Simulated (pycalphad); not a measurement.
Source of the numbers: pycalphad with the COST 507 light-alloy database (1999); pressure 1 atm. The data set is of 1999 and partly superseded. Amounts are mole fractions of atoms. Kinetics are ignored, which matters at the lower temperatures.

Q: Give the equilibrium state of Al-0.29Cu-0.3Li (at.%) at 500 K.

A: FCC_A1, fraction 0.993, with 0.06 Cu, 0.24 Li at.%; ALCULI_TB, fraction 0.007, with 32.0 Cu, 8.0 Li at.%.

Q: Give the equilibrium state of Al-0.29Cu-0.3Li (at.%) at 400 K.

A: FCC_A1, fraction 0.990, with <0.01 Cu, 0.14 Li at.%; ALCULI_TB, fraction 0.005, with 32.0 Cu, 8.0 Li at.%; ALCULI_T1, fraction 0.005, with 25.0 Cu, 25.0 Li at.%.

Database names, with the compositions (at.%) that they take in these runs: ALCULI_TB: Al 60 Cu 32 Li 8; ALCULI_T1: Al 50 Cu 25 Li 25. FCC_A1 is fcc.
